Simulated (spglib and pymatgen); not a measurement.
**Ni$_{3}$Rh in P6₃/mmc**

Space group P6₃/mmc (No. 194); a = b = 5.0878 Å, c = 4.1109 Å, α = β = 90.00°, γ = 120.00°

```tsv
atom	site	symmetry	x	y	z
Ni	6h	mm2	0.1633	0.3265	0.2500
Rh	2d	-6m2	0.6667	0.3333	0.2500
```

All Ni atoms are moved by 0.15 Å along [001], the rest is kept.

Task: Give the symmetry of the changed crystal and its independent sites.

Result: Hexagonal, point group 6mm (order 12, from 24), Pearson symbol hP8. Geometry alone; nothing is said of energy. Sites in one of the equivalent settings:

Space group P6₃mc (No. 186); a = b = 5.088 Å, c = 4.111 Å, α = β = 90.00°, γ = 120.00°

```json
[
 {"atom": "Ni", "site": "6c", "symmetry": ".m.", "x": "0.1633", "y": "0.3265", "z": "0.2865"},
 {"atom": "Rh", "site": "2b", "symmetry": "3m.", "x": "0.6667", "y": "0.3333", "z": "0.2500"}
]
```

The structure is the DFT-relaxed one (GGA, GGA+U or r2SCAN) of Materials Project entry mp-1186347. (spglib and pymatgen; tolerance 0.01 Å.)
